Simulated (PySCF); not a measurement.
Gas-phase reaction: 2 GeF3 + C2F4 = 2 GeF4 + 2 CF

Energies from PySCF (xtb for GFN2), thermal terms from the rigid-rotor harmonic-oscillator model, ideal gas at 1 bar. † marks an energy on the PBE0/def2-TZVP geometry and frequencies; other levels use their own. 6-31G* has spherical d functions here. Open shells (unrestricted): GeF3 (multiplicity 2), CF (multiplicity 2, electronic degeneracy 4); the rest are closed-shell singlets. GFN2 has no spin-polarisation term. Spin-orbit splitting is ignored; it lowers the true energy and changes the entropy of CF. B3LYP is the form with VWN-RPA correlation. Ge: all electrons, no relativistic terms. GeF3: computed as isolated molecules; such fragments, hydroxides, amides, oligomers or adducts are transient or little studied in the gas. The harmonic model lacks anharmonicity and excited electronic states, which grow with temperature; levels with a mode under 35 cm⁻¹ are left out.

```tsv
level	ΔE electronic, kJ	ΔH°(298 K), kJ	ΔS°(298 K), J/K	ΔG°(600 K), kJ
B3LYP/6-31G*	340	323	132	243
GFN2-xTB	828	816	111	749
HF/6-31G*	154	133	137	50
HF/def2-TZVP†	115	97	134	16
ωB97M-V/def2-TZVP†	295	278	134	196
```
ΔH° is lowest at HF/def2-TZVP† and highest at GFN2-xTB. No reference value is set beside these.
